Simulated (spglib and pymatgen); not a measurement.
Space group P-1 (No. 2); a = 7.007 Å, b = 7.349 Å, c = 11.129 Å, α = 104.72°, β = 107.86°, γ = 93.43°

| atom | site | symmetry | x | y | z |
|---|---|---|---|---|---|
| Tb | 2i | 1 | 0.3462 | 0.8819 | 0.2692 |
| Tb | 2i | 1 | 0.6156 | 0.3441 | 0.2321 |
| W | 2i | 1 | 0.2700 | 0.1868 | 0.8669 |
| W | 2i | 1 | 0.2300 | 0.4093 | 0.3729 |
| Br | 2i | 1 | 0.7374 | 0.0034 | 0.4813 |
| Br | 2i | 1 | 0.8071 | 0.2815 | 0.0187 |
| O | 2i | 1 | 0.3404 | 0.2707 | 0.0434 |
| O | 2i | 1 | 0.0019 | 0.8708 | 0.2069 |
| O | 2i | 1 | 0.6291 | 0.6426 | 0.2005 |
| O | 2i | 1 | 0.6032 | 0.0176 | 0.1824 |
| O | 2i | 1 | 0.0398 | 0.6494 | 0.6724 |
| O | 2i | 1 | 0.2824 | 0.5908 | 0.2994 |
| O | 2i | 1 | 0.3317 | 0.4971 | 0.5515 |
| O | 2i | 1 | 0.3446 | 0.2076 | 0.2985 |

### Question
List the spots of the zero-order Laue zone for the beam along [211].

### Answer
one of each Friedel pair, out to 0.70 1/Å (kinematic intensities, thin crystal, no double diffraction; above 0.5 % of the strongest):

```csv
hkl,g (1/Å),d (Å),I (%)
0 1 -1,0.148,6.755,0.8
1 0 -2,0.205,4.885,17
1 1 -3,0.288,3.469,9.1
0 2 -2,0.296,3.378,3.5
2 -1 -3,0.389,2.573,36
2 0 -4,0.409,2.442,17
1 -3 1,0.426,2.348,1.3
0 3 -3,0.444,2.252,15
2 -3 -1,0.499,2.003,48
1 3 -5,0.545,1.835,100
1 -4 2,0.562,1.780,16
3 -2 -4,0.591,1.692,0.9
3 0 -6,0.614,1.628,49
3 -3 -3,0.633,1.579,7.9
2 3 -7,0.693,1.443,1.8
3 -4 -2,0.705,1.419,7.5
```

Structure: Materials Project mp-1192573, relaxed with DFT. (spglib and pymatgen; tolerance 0.01 Å.)
